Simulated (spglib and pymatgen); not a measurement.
A powder of NdMgPd is hexagonal.

Simulated powder pattern, Mo Kα, λ = 0.71073 Å (kinematic, ideal powder, no thermal factors, no anomalous dispersion; the 18 strongest lines at most, above 1 %, up to 2θ = 45°):

```json
[
 {"2θ (°)": "10.69", "I/Imax (%)": "32"},
 {"2θ (°)": "12.34", "I/Imax (%)": "22"},
 {"2θ (°)": "14.62", "I/Imax (%)": "76"},
 {"2θ (°)": "15.88", "I/Imax (%)": "100"},
 {"2θ (°)": "16.35", "I/Imax (%)": "23"},
 {"2θ (°)": "18.56", "I/Imax (%)": "29"},
 {"2θ (°)": "19.18", "I/Imax (%)": "25"},
 {"2θ (°)": "19.97", "I/Imax (%)": "22"},
 {"2θ (°)": "21.47", "I/Imax (%)": "12"},
 {"2θ (°)": "22.35", "I/Imax (%)": "20"},
 {"2θ (°)": "24.52", "I/Imax (%)": "26"},
 {"2θ (°)": "25.92", "I/Imax (%)": "13"},
 {"2θ (°)": "27.39", "I/Imax (%)": "18"},
 {"2θ (°)": "28.94", "I/Imax (%)": "26"},
 {"2θ (°)": "30.15", "I/Imax (%)": "17"},
 {"2θ (°)": "32.69", "I/Imax (%)": "12"},
 {"2θ (°)": "32.81", "I/Imax (%)": "14"},
 {"2θ (°)": "44.40", "I/Imax (%)": "12"}
]
```

Assign Miller indices and find the cell.

Centring P, a = 7.6329 Å, b = 7.6329 Å, c = 4.0996 Å, α = 90.00°, β = 90.00°, γ = 120.00°. Lines: 10.69° (1 1 -2 0), 12.34° (2 0 -2 0), 14.62° (1 1 -2 1), 15.88° (2 0 -2 1), 16.35° (2 1 -3 0), 18.56° (3 0 -3 0), 19.18° (2 1 -3 1), 19.97° (0002), 21.47° (2 2 -4 0), 22.35° (3 1 -4 0), 24.52° (3 1 -4 1), 25.92° (2 1 -3 2), 27.39° (3 0 -3 2), 28.94° (3 2 -5 1), 30.15° (3 1 -4 2)+(0003), 32.69° (2 0 -2 3), 32.81° (5 0 -5 1), 44.40° (5 2 -7 2). The structure behind the pattern has space group P-62m (No. 189); the lines alone need not fix it.

The structure is the DFT-relaxed one (GGA, GGA+U or r2SCAN) of Materials Project entry mp-1205891. By spglib and pymatgen, symprec 0.01 Å.
